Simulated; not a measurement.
# Mg on Ag(111): change of the work function, part 5 of 5

Wanted: Δφ(θ) for Mg/Ag(111), starting from the fcc site.

Plane-wave DFT, PBE, built-in PAW.

So far, work function, upper face (eV): step 2 (the clean slab) 4.47; step 5 (the covered slab, k-mesh 6×6×1, coverage 0.5 ML) 3.66; step 6 (adsorbate added, k-mesh 12×12×1, coverage 1 ML) 3.92; step 8 (the slab at 0.25 ML, atoms frozen) 3.16; step 9 (the substrate of the 0.25 ML cell alone) 4.47.

### 12. A changed input: basis.ecutrho_ratio = 6

This step: plane-wave DFT, PBE, built-in PAW.

System of this step: Mg/Ag(111). The cell holds 5 atoms: 4 Ag and 1 Mg. Its edges and angles: a = 2.892 Å, b = 2.892 Å, c = 27.657 Å, α = 90.0°, β = 90.0°, γ = 60.0°. Vacuum lies along c.

A run with a changed input: it repeats the earlier run at 1 ML with basis.ecutrho_ratio to 6.

File input.yaml:

```yaml
crystal:
  lattice:
    - [2.8920667351, 0.0, 0.0]
    - [1.4460333675, 2.504603262, 0.0]
    - [0.0, 0.0, 27.6572365163]
  atoms:
    - { symbol: Ag, position: [0.0, 0.0, 0.3254121212] }
    - { symbol: Ag, position: [0.3333333333, 0.3333333333, 0.4107916782] }
    - { symbol: Ag, position: [0.6666666667, 0.6666666667, 0.497158963] }
    - { symbol: Ag, position: [0.0, 0.0, 0.584340422] }
    - { symbol: Mg, position: [0.3333333333, 0.3333333333, 0.6745878788] }
kpoints:
  mp_grid: { grid: [12, 12, 1] }
hamiltonian:
  xc: pbe
scf:
  occupations: { method: fermi_dirac, width: 0.1 }
  convergence: { dr2_threshold: 1.0e-08 }
efield:
  axis: 3
  dipole_correction: true
  ramp_position: 0.97
  ramp_width: 0.06
relax:
  f_tol: 0.02
  max_steps: 60
  constraints: [{ sites: [0, 1] }]
output:
  bader: true
  write_potential: true
  write_density: true
  volumetric_format: npy
basis:
  ecutrho_ratio: 6
```

Started as:

```sh
$ dft run input.yaml --threads 4 --pin off --max-ram 12288MiB --backend cpu --events-out ev --progress --plain --runs-dir out
```

Numbers of over 12 decimals in the logs are rounded to 6 here.

Log:

```text
[...]
Crystal: 5 atoms, lattice volume = 200.335 Å³
Basis set: ecut = 420 eV, 3897 PW (Γ), exchange–correlation on 48×48×480 points (8 copies of the dense FFT grid, shifted against one another)
Bands: 52, of which v1, the nominal top of the filled ones, is band 43 counted from 1 (42 counted from 0)
Symmetry: 6 space group operations
[...]
k-points: 19 of 144 (time reversal used)
[...]
SCF iter   1: F=—  HF=-32285.387521 eV  |F-HF|=—  |Δ(HF+E_count)|=         —  Δρ=1.06e-3  dr2=2.24e-2  ethr=1.77e-3  p=0.015 e·Å  D=1.38e-2 V/Å  ΔV_dip=-0.38 eV  dr2_dipole=1.20e-2  V_vac-E_F(+/−)=4.00/4.38 eV  ⟨swp⟩=9.2  Hψ=4334  notcnv=0  defer=18
[...]
SCF iter   9: F=-32285.392689 eV  HF=-32285.392689 eV  |F-HF|=2.38e-9  |Δ(HF+E_count)|=   3.39e-9  Δρ=8.21e-7  dr2=1.10e-9  ethr=1.16e-11  p=0.020 e·Å  D=1.77e-2 V/Å  ΔV_dip=-0.49 eV  dr2_dipole=7.64e-12  V_vac-E_F(+/−)=3.90/4.39 eV  ⟨swp⟩=8.5  Hψ=5780  notcnv=0
SCF 1 converged in 9 iterations: F = -32285.392689 eV  dr2 = 1.10e-9
[...]
relax step   1: F+E_penalty+E_count = -32285.39268876 eV  Δ(F+E_penalty+E_count) = +0.000e0 eV  max|allowed force component| = 1.213e-1 eV/Å  Δτ_max = 0.0000 Å  (9 SCF iters, accepted)
[...]
SCF iter   8: F=-32285.394478 eV  HF=-32285.394478 eV  |F-HF|=2.74e-9  |Δ(HF+E_count)|=   1.09e-8  Δρ=7.12e-7  dr2=1.33e-9  ethr=1.16e-11  p=0.019 e·Å  D=1.70e-2 V/Å  ΔV_dip=-0.47 eV  dr2_dipole=7.44e-12  V_vac-E_F(+/−)=3.93/4.40 eV  ⟨swp⟩=8.8  Hψ=5781  notcnv=0
SCF 2 converged in 8 iterations: F = -32285.394478 eV  dr2 = 1.33e-9
relax step   2: F+E_penalty+E_count = -32285.39447779 eV  Δ(F+E_penalty+E_count) = -1.789e-3 eV  max|allowed force component| = 5.765e-2 eV/Å  Δτ_max = 0.0520 Å  (8 SCF iters, accepted)
SCF iter   1: F=—  HF=-32285.394972 eV  |F-HF|=—  |Δ(HF+E_count)|=         —  Δρ=4.98e-4  dr2=7.94e-4  ethr=9.16e-6  p=0.019 e·Å  D=1.70e-2 V/Å  ΔV_dip=-0.47 eV  dr2_dipole=2.04e-4  V_vac-E_F(+/−)=3.93/4.39 eV  ⟨swp⟩=3.5  Hψ=2099  notcnv=0  defer=28
[...]
SCF iter   7: F=-32285.394947 eV  HF=-32285.394947 eV  |F-HF|=5.69e-9  |Δ(HF+E_count)|=   2.28e-8  Δρ=2.21e-6  dr2=9.36e-9  ethr=1.16e-11  p=0.019 e·Å  D=1.71e-2 V/Å  ΔV_dip=-0.47 eV  dr2_dipole=6.62e-10  V_vac-E_F(+/−)=3.92/4.40 eV  ⟨swp⟩=9.1  Hψ=6211  notcnv=0
SCF 3 converged in 7 iterations: F = -32285.394947 eV  dr2 = 9.36e-9
relax step   3: F+E_penalty+E_count = -32285.39494707 eV  Δ(F+E_penalty+E_count) = -4.693e-4 eV  max|allowed force component| = 4.147e-3 eV/Å  Δτ_max = 0.0220 Å  (7 SCF iters, accepted)
[...]
SCF converged after 7 iterations
Free energy (F): -32285.394947 eV
[...]
Internal energy: -32285.332295 eV  (E = F + TS)
E sigma→0 (E₀):  -32285.363621 eV
Entropy (-TS):   -0.062653 eV (-12.531 meV/atom)
Fermi energy:    4.313018 eV
Dipole field:    D = 0.017036 V/Å  (p = 0.018860 e·Å, saw-weighted, corrected)
Work function:   Φ+ = 3.9236 eV   Φ− = 4.3948 eV
[...]
--- Forces (eV/Å), atoms counted from 1 ---
  atom   1  Ag     0.00000000    -0.00000000    -0.12925921
  atom   2  Ag     0.00000000     0.00000000     0.13100870
  atom   3  Ag    -0.00000000     0.00000000    -0.00414693
  atom   4  Ag    -0.00000000     0.00000000     0.00241502
  atom   5  Mg    -0.00000000     0.00000000    -0.00003778
  max |Σ_I F_I| component: 2.02e-5 eV/Å
--- Band table (eV; the first three rows and the last of 19) ---
  k-point 0: bands = [... 39 lower, 0.8839, 0.8839, 1.0302, 1.2201, 1.2201, 2.7759, 4.0990, 7.0027, ... 5 higher]
  k-point 1: bands = [... 39 lower, 0.6768, 0.8870, 0.9448, 1.2260, 1.5764, 3.0517, 4.4709, 7.1631, ... 5 higher]
  k-point 2: bands = [... 39 lower, 0.5939, 0.8873, 1.0578, 1.2393, 2.1367, 3.7194, 5.3627, 7.6429, ... 5 higher]
  k-point 18: bands = [... 39 lower, 1.1999, 5.4528, 5.6965, 7.2419, 7.6735, 7.8800, 8.2116, 8.5317, ... 5 higher]
--- Relaxed structure (3 steps of the walk, 3 accepted, 0 SCFs on fresh bases) ---
  F+E_penalty+E_count = -32285.39494707 eV   max|allowed force component| = 4.147e-3 eV/Å
  atoms:
[...]
- { symbol: Ag, position: [0.333333, 0.333333, 0.4107916782] }
    - { symbol: Ag, position: [0.666667, 0.666667, 0.497508] }
[...]
- { symbol: Mg, position: [0.333333, 0.333333, 0.674054] }
--- Bader charges: 5 sites ---
  site symbol  charge [e]  shift [e] shared [e]
     0     Ag     -0.0163     0.0000    -0.0163
     1     Ag      0.0156     0.0000     0.0156
     2     Ag     -0.0092     0.0000    -0.0092
     3     Ag     -0.3875     0.0000    -0.4269
     4     Mg      0.8940     0.0071     0.4367
  maxima off the nuclei: 1, with 0.4966 electrons
[...]
charge, to which what the maxima have on the atom's side is counted
  estimated error of the sums over rays = 2.4e-4 e
```

Run time: 19 s. Hardware: 4 threads of Arm Neoverse V1, shared host; peak memory 0.62 GiB.

Step by step:

| step | energy less that of the first step (eV) | largest force component (eV/Å) |
| --- | --- | --- |
| 1 | 0.0000 | 0.1213 |
| 2 | -0.0018 | 0.0577 |
| 3 | -0.0023 | 0.0041 |

The run keeps the 6 symmetry operations that it works with, so distortions that break them were not tested.

The atoms that moved most (Å):

| atom | dx | dy | dz | length |
| --- | --- | --- | --- | --- |
| Ag4 | 0.000 | 0.000 | 0.030 | 0.030 |
| Mg5 | 0.000 | 0.000 | -0.015 | 0.015 |
| Ag3 | 0.000 | 0.000 | 0.010 | 0.010 |

Final coordinates:

```xyz
5
Lattice="2.8921 0.0000 0.0000 1.4460 2.5046 0.0000 0.0000 0.0000 27.6572" Properties=species:S:1:pos:R:3
Ag    0.0000    0.0000    9.0000
Ag    1.4460    0.8349   11.3614
Ag    2.8921    1.6697   13.7597
Ag    0.0000    0.0000   16.1912
Mg    1.4460    0.8349   18.6425
```

Numbers from this step:

| Item | Value |
| --- | --- |
| energy at zero smearing | -32285.3636 eV |
| work function, upper face | 3.924 eV |
| work function, lower face | 4.395 eV |
| dipole along the normal | 0.01886 e·Å |
| step between the vacuum levels | -0.4712 eV |

| quantity | this run | earlier run | difference |
| --- | --- | --- | --- |
| work function, upper face (eV) | 3.924 | 3.924 | -1.2e-4 |
| work function, lower face (eV) | 4.395 | 4.395 | 1.2e-4 |
| dipole along the normal (e·Å) | 0.01886 | 0.01885 | 9.3e-6 |

Nothing in the table moves by 0.01 in its unit (for the dipole 0.5 % and 5e-5 e·Å). The run took 24 SCF cycles against 25.

First to last step the energy falls by 0.002 eV; the largest move, 0.030 Å, is that of Ag4.

### 13. A changed input: kpoints.mp_grid.grid = [18, 18, 1]

System of this step: Ag(111). The cell holds 4 atoms: 4 Ag. Cell: a = 2.892 Å, b = 2.892 Å, c = 25.084 Å, α = 90.0°, β = 90.0°, γ = 60.0°. Vacuum lies along c.

Another changed input: it repeats the earlier run at 0 ML with kpoints.mp_grid.grid from [12, 12, 1] to [18, 18, 1].

input.yaml, the sections that differ from step 12:

```yaml
crystal:
  lattice:
    - [2.8920667351, 0.0, 0.0]
    - [1.4460333675, 2.504603262, 0.0]
    - [0.0, 0.0, 25.084087803]
  atoms:
    - { symbol: Ag, position: [0.0, 0.0, 0.3587931947] }
    - { symbol: Ag, position: [0.3333333333, 0.3333333333, 0.4529310649] }
    - { symbol: Ag, position: [0.6666666667, 0.6666666667, 0.5470689351] }
    - { symbol: Ag, position: [0.0, 0.0, 0.6412068053] }
kpoints:
  mp_grid: { grid: [18, 18, 1] }
output:
  write_potential: true
  write_density: true
  volumetric_format: npy
# hamiltonian, scf, efield, relax: as in step 12
# basis: removed
```

Log:

```text
[...]
Crystal: 4 atoms, lattice volume = 181.696 Å³
Basis set: ecut = 420 eV, 3551 PW (Γ), exchange–correlation on 40×40×360 points (8 copies of the dense FFT grid, shifted against one another)
Bands: 46, of which v1, the nominal top of the filled ones, is band 38 counted from 1 (37 counted from 0)
Symmetry: 6 space group operations
k-points: 37 of 324 (time reversal used)
[...]
SCF iter   1: F=—  HF=-30361.533636 eV  |F-HF|=—  |Δ(HF+E_count)|=         —  Δρ=1.10e-3  dr2=5.36e-3  ethr=1.77e-3  p=0.000 e·Å  D=4.57e-14 V/Å  ΔV_dip=-0.00 eV  dr2_dipole=1.93e-8  V_vac-E_F(+/−)=4.43/4.43 eV  ⟨swp⟩=7.9  Hψ=7185  notcnv=0  defer=26
[...]
SCF iter   8: F=-30361.538572 eV  HF=-30361.538572 eV  |F-HF|=1.22e-9  |Δ(HF+E_count)|=  3.64e-11  Δρ=8.35e-7  dr2=1.56e-9  ethr=1.32e-11  p=0.000 e·Å  D=6.99e-9 V/Å  ΔV_dip=-0.00 eV  dr2_dipole=9.41e-16  V_vac-E_F(+/−)=4.49/4.49 eV  ⟨swp⟩=8.4  Hψ=10029  notcnv=0
SCF 1 converged in 8 iterations: F = -30361.538572 eV  dr2 = 1.56e-9
[...]
relax step   1: F+E_penalty+E_count = -30361.53857234 eV  Δ(F+E_penalty+E_count) = +0.000e0 eV  max|allowed force component| = 1.454e-1 eV/Å  Δτ_max = 0.0000 Å  (8 SCF iters, accepted)
[...]
SCF iter   8: F=-30361.542628 eV  HF=-30361.542628 eV  |F-HF|=9.32e-9  |Δ(HF+E_count)|=   3.25e-8  Δρ=1.30e-6  dr2=2.24e-9  ethr=1.32e-11  p=-0.001 e·Å  D=-1.36e-3 V/Å  ΔV_dip=0.03 eV  dr2_dipole=3.10e-11  V_vac-E_F(+/−)=4.52/4.49 eV  ⟨swp⟩=8.9  Hψ=10394  notcnv=0
SCF 2 converged in 8 iterations: F = -30361.542628 eV  dr2 = 2.24e-9
[...]
relax step   2: F+E_penalty+E_count = -30361.54262809 eV  Δ(F+E_penalty+E_count) = -4.056e-3 eV  max|allowed force component| = 5.900e-2 eV/Å  Δτ_max = 0.1372 Å  (8 SCF iters, accepted)
SCF iter   1: F=—  HF=-30361.545012 eV  |F-HF|=—  |Δ(HF+E_count)|=         —  Δρ=1.14e-3  dr2=2.59e-3  ethr=2.94e-5  p=-0.001 e·Å  D=-1.36e-3 V/Å  ΔV_dip=0.03 eV  dr2_dipole=1.23e-4  V_vac-E_F(+/−)=4.52/4.49 eV  ⟨swp⟩=4.2  Hψ=4047  notcnv=0  defer=66
[...]
SCF iter   7: F=-30361.544238 eV  HF=-30361.544238 eV  |F-HF|=1.33e-8  |Δ(HF+E_count)|=   3.95e-8  Δρ=1.77e-6  dr2=3.03e-9  ethr=1.32e-11  p=-0.001 e·Å  D=-9.35e-4 V/Å  ΔV_dip=0.02 eV  dr2_dipole=3.85e-11  V_vac-E_F(+/−)=4.51/4.49 eV  ⟨swp⟩=7.3  Hψ=11480  notcnv=0
SCF 3 converged in 7 iterations: F = -30361.544238 eV  dr2 = 3.03e-9
relax step   3: F+E_penalty+E_count = -30361.54423801 eV  Δ(F+E_penalty+E_count) = -1.610e-3 eV  max|allowed force component| = 4.711e-3 eV/Å  Δτ_max = 0.0501 Å  (7 SCF iters, accepted)
[...]
SCF converged after 7 iterations
Free energy (F): -30361.544238 eV
[...]
Internal energy: -30361.503809 eV  (E = F + TS)
E sigma→0 (E₀):  -30361.524024 eV
Entropy (-TS):   -0.040429 eV (-10.107 meV/atom)
Fermi energy:    3.728839 eV
Dipole field:    D = -0.000926 V/Å  (p = -0.000930 e·Å, saw-weighted, corrected)
Work function:   Φ+ = 4.5130 eV   Φ− = 4.4898 eV
[...]
--- Forces (eV/Å), atoms counted from 1 ---
  atom   1  Ag    -0.00000000     0.00000000    -0.14110001
  atom   2  Ag     0.00000000    -0.00000000     0.13744737
  atom   3  Ag    -0.00000000    -0.00000000     0.00471120
  atom   4  Ag     0.00000000     0.00000000    -0.00105503
  max |Σ_I F_I| component: 3.52e-6 eV/Å
--- Band table (eV; the first three rows and the last of 37) ---
  k-point 0: bands = [... 34 lower, 0.3860, 0.5140, 0.5140, 0.7218, 0.7218, 2.7452, 3.9546, 7.7601, ... 4 higher]
  k-point 1: bands = [... 34 lower, 0.4067, 0.4663, 0.5132, 0.7242, 0.8486, 2.8686, 4.1358, 7.8208, ... 4 higher]
  k-point 2: bands = [... 34 lower, 0.2517, 0.3934, 0.5105, 0.7306, 1.1737, 3.1957, 4.6227, 8.0030, ... 4 higher]
  k-point 36: bands = [... 34 lower, 0.6499, 0.6557, 7.1429, 7.3194, 7.3281, 8.0881, 8.1015, 8.4377, ... 4 higher]
--- Relaxed structure (3 steps of the walk, 3 accepted, 0 SCFs on fresh bases) ---
  F+E_penalty+E_count = -30361.54423801 eV   max|allowed force component| = 4.711e-3 eV/Å
  atoms:
    - { symbol: Ag, position: [0.0, 0.0, 0.3587931947] }
    - { symbol: Ag, position: [0.333333, 0.333333, 0.452931] }
    - { symbol: Ag, position: [0.666667, 0.666667, 0.548462] }
    - { symbol: Ag, position: [2.8718755589909277e-18, -1.286653309701232e-18, 0.644678] }
```

Wall time 19 s (4 threads); peak memory 0.59 GiB.

The steps of the relaxation:

| step | energy less that of the first step (eV) | largest force component (eV/Å) |
| --- | --- | --- |
| 1 | 0.0000 | 0.1454 |
| 2 | -0.0041 | 0.0590 |
| 3 | -0.0057 | 0.0047 |

Forces are held to the 6 operations that the run works with; a distortion that breaks them can't arise in this run.

The atoms that moved most (Å):

| atom | dx | dy | dz | length |
| --- | --- | --- | --- | --- |
| Ag4 | 0.000 | 0.000 | 0.087 | 0.087 |
| Ag3 | 0.000 | 0.000 | 0.035 | 0.035 |

Final coordinates:

```
Ag
1.0
     2.89207    0.00000    0.00000
     1.44603    2.50460    0.00000
     0.00000    0.00000   25.08409
Ag
4
Direct
  0.00000 0.00000 0.35879
  0.33333 0.33333 0.45293
  0.66667 0.66667 0.54846
  0.00000 0.00000 0.64468
```

This step gave:

```yaml
energy_at_zero_smearing: -30361.5240 eV
work_function_upper_face: 4.513 eV
work_function_lower_face: 4.490 eV
dipole_along_the_normal: -9.30e-4 e·Å
step_between_the_vacuum_levels: 0.02323 eV
```

| quantity | this run | earlier run | difference |
| --- | --- | --- | --- |
| work function, upper face (eV) | 4.513 | 4.469 | 0.044 |
| dipole along the normal (e·Å) | -9.30e-4 | -8.00e-4 | -1.3e-4 |

What moves beyond 0.01 in its unit (for the dipole 0.5 % and 5e-5 e·Å): work function, upper face (+0.0436 eV) and dipole along the normal (-0.00013 e·Å).

### 14. Results

```yaml
work_function_of_the_clean_face: 4.47 eV
work_function_at_0p11_ml: 3.59 eV
work_function_at_0p25_ml: 3.16 eV
work_function_at_0p5_ml: 3.66 eV
work_function_at_1_ml: 3.92 eV
dipole_per_adsorbate_at_0p11_ml_positive_end_outwards: 1.54 D
step_of_the_potential_from_the_moved_charge_at_0p25_ml_upper_less_lower_side_atoms_held: -1.33 eV
```

**Reading.** Mg lowers the work function of Ag(111) at the lowest coverage, by 0.88 eV: the adsorbate layer has its positive end outwards. The dipole per adsorbate falls from 1.54 to 0.09 D as the layer fills. Neighbouring dipoles depolarise each other, and heights and bonding change with coverage too. The work function passes a minimum near 0.25 ML among the coverages run and rises again. The slab has 4 layers, at the tabulated experimental lattice constant, one starting site was run, and quantum-size effects of a slab this thin can reach one or two tenths of an eV.

[Logs are printed without paths, hosts, clocks, repeated set-up lines and the standing remarks that a program may print on its own settings, such as how far it seeks lower states.]

[Hosts, paths, dates, database ids (printed as entryN), source tags and the programs' standing remarks are cut or masked in the printed files.]

[Maps of the electrostatic potential energy from the program leave out the sawtooth potential of an applied field or a dipole correction, so their vacuum need not be flat; planar profiles and work functions include it.]
